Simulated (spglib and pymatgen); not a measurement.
# VCl$_{3}$O in Pnma

Space group Pnma (No. 62); a = 4.9640 Å, b = 9.3769 Å, c = 11.5330 Å, α = β = γ = 90.00°

| atom | site | symmetry | x | y | z |
|---|---|---|---|---|---|
| V | 4c | .m. | 0.1424 | 0.2500 | 0.4541 |
| Cl | 4c | .m. | 0.2416 | 0.7500 | 0.1326 |
| Cl | 8d | 1 | 0.2769 | 0.0611 | 0.3685 |
| O | 4c | .m. | 0.3231 | 0.2500 | 0.0506 |

Q: List all atoms of the conventional cell.

A: 20 atoms, in fractional coordinates:

```
atom       x       y       z
----  ------  ------  ------
V     0.1424  0.2500  0.4541
V     0.3576  0.7500  0.9541
V     0.6424  0.2500  0.0459
V     0.8576  0.7500  0.5459
Cl    0.2416  0.7500  0.1326
Cl    0.2584  0.2500  0.6326
Cl    0.7416  0.7500  0.3674
Cl    0.7584  0.2500  0.8674
Cl    0.2231  0.5611  0.8685
Cl    0.2231  0.9389  0.8685
Cl    0.2769  0.0611  0.3685
Cl    0.2769  0.4389  0.3685
Cl    0.7231  0.5611  0.6315
Cl    0.7231  0.9389  0.6315
Cl    0.7769  0.0611  0.1315
Cl    0.7769  0.4389  0.1315
O     0.1769  0.7500  0.5506
O     0.3231  0.2500  0.0506
O     0.6769  0.7500  0.9494
O     0.8231  0.2500  0.4494
```

The structure is the DFT-relaxed one (GGA, GGA+U or r2SCAN) of Materials Project entry mp-22938. Analysis: spglib and pymatgen, 0.01 Å.
